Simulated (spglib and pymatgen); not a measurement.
The cell below is in an arbitrary setting: basis, origin, orientation and order of atoms are not standard.

```yaml
crystal:
  lattice:
    - [4.14831, 0.00000, 0.00000]
    - [4.14831, 0.00000, 4.29788]
    - [2.07416, -10.82286, -4.29788]
  atoms:
    - { symbol: Ge, position: [0.10942, 0.82328, 0.71104] }
    - { symbol: Ge, position: [0.47686, 0.07832, 0.46608] }
    - { symbol: Ge, position: [0.15450, 0.62656, 0.01432] }
    - { symbol: Ge, position: [0.43142, 0.77528, 0.16304] }
    - { symbol: Ge, position: [0.10906, 0.32352, 0.71128] }
    - { symbol: Ge, position: [0.47650, 0.57856, 0.46632] }
    - { symbol: Li, position: [0.79296, 0.70092, 0.58868] }
    - { symbol: Pr, position: [0.29388, 0.03364, 0.92140] }
    - { symbol: Pr, position: [0.29204, 0.36820, 0.25596] }
```

### Question
Find the space group, the conventional cell and the occupied Wyckoff positions.

### Answer
Orthorhombic, point group mmm, Pearson symbol oS18; the primitive cell holds 9 atoms. Sites, in one of the equivalent choices of origin:

Space group Cmmm (No. 65); a = 4.148 Å, b = 21.646 Å, c = 4.298 Å, α = β = γ = 90.00°

```tsv
atom	site	symmetry	x	y	z
Li	2a	mmm	0.0000	0.0000	0.0000
Pr	4i	m2m	0.0000	0.1664	0.0000
Ge	4j	m2m	0.5000	0.2128	0.5000
Ge	4i	m2m	0.0000	0.4388	0.0000
Ge	4j	m2m	0.5000	0.4387	0.5000
```

Structure: Materials Project mp-4960, relaxed with DFT. Analysis: spglib and pymatgen, 0.01 Å.
